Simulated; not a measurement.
Mean-square displacements in Al (fcc), cell Al108, started from the crystal [in the run: mean temperature 750 K (target 780 K); density 2.54 g/cm³, volume +6 % from the start crystal's; mean pressure -0.5 GPa against a target of 0; one k-point, which a denser mesh shifts by 0.1 GPa in pressure and 0.05 eV/Å in forces], at 750 K. Computed with PBE (plane waves, PAW).

| t (ps) | MSD Al (Å²) |
|---|---|
| 0.022 | 0.031 |
| 0.032 | 0.062 |
| 0.046 | 0.113 |
| 0.066 | 0.182 |
| 0.092 | 0.239 |
| 0.132 | 0.253 |
| 0.188 | 0.212 |
| 0.266 | 0.169 |
| 0.378 | 0.173 |
| 0.538 | 0.189 |
| 0.762 | 0.180 |
| 1.082 | 0.194 |
| 1.536 | 0.191 |

### Question
Do the atoms diffuse, and how far do they move about their mean positions?

### Answer
No diffusion is seen within 3.0 ps, and the crystal keeps its order. The plateau (mean over lags of 0.5 to 1.8 ps) is twice the mean-square displacement from the mean position: Al 0.19 Å², so about 0.31 Å rms.
